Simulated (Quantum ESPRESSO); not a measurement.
```
Ca3PSb
1.0
    5.32862     0.00000     0.00000
    0.00000     5.32862     0.00000
    0.00000     0.00000     5.49009
Ca Sb P
3 1 1
Direct
  0.00000   0.50000   0.50000
  0.50000   0.00000   0.50000
  0.50000   0.50000   0.00000
  0.00000   0.00000   0.00000
  0.50000   0.50000   0.50000
```
The cell was made here from a computed Materials Project entry: strained by +2 % along the cube axis and by -1 % across it, atoms relaxed (PBE without dispersion, pw.x of a modified build of Quantum ESPRESSO, symmetry kept). The parent is Ca3SbP in Pm-3m; whether this form has been observed was not checked. Stability against distortions was not tested.

A lattice sum over point charges, one formal value an element (Ca +2, Sb -3, P -3), with no Sternheimer factor, costs far less than a self-consistent run. Taken along the main axis of each site's self-consistent tensor, it gives:

| site | V along that axis, point charges (a.u.) |
|---|---|
| Ca1 (atoms 1, 2) | -0.048 |
| Ca2 (atom 3) | -0.037 |
| Sb (atom 4) | 0.001 |
| P (atom 5) | -0.006 |

Task: How do the values of the PAW reconstruction of the field gradient on a scalar-relativistic PBE ground state (Quantum ESPRESSO, JTH datasets) compare?

Result: 
```tsv
site	Vzz, PAW (a.u.)	PAW over point charges
Ca1	-0.898	19
Ca2	-0.722	19
Sb	0.257	–
P	0.106	-17
```
Along that axis the sign differs on P.  Cores are frozen. Ca, Sb, P had no test against all-electron runs. Spin–orbit coupling is left out, a limit on Sb.
